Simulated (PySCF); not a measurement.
Gas-phase reaction: 2 GeH3F = 2 GeH2 + H2 + 2 F

Method: PySCF energies plus ideal-gas RRHO corrections (1 bar). † marks an energy on the PBE0/def2-TZVP geometry and frequencies; other levels use their own. 6-31G* has spherical d functions here. Open shells (unrestricted): F (multiplicity 2); the rest are closed-shell singlets. Spin-orbit splitting is ignored; it lowers the true energy and changes the entropy of F. B3LYP is the form with VWN-RPA correlation. Ge: all electrons, no relativistic terms. GeH2: computed as isolated molecules; such fragments, hydroxides, amides, oligomers or adducts are transient or little studied in the gas.

PBE/def2-SVP gives ΔH°(298 K) = 1150 kJ.

**Question.** What do ωB97M-V/def2-TZVP†, B3LYP/6-31G*, LDA/def2-TZVP† give?

**Answer.** ωB97M-V/def2-TZVP†: 1111 kJ; B3LYP/6-31G*: 1055 kJ; LDA/def2-TZVP†: 1336 kJ. For scale, ΔH°(298 K) is 1150 kJ at this level, 1111 kJ at ωB97M-V/def2-TZVP†, and runs from 829 to 1336 kJ over the 20 levels computed († marks an energy on the PBE0/def2-TZVP geometry).
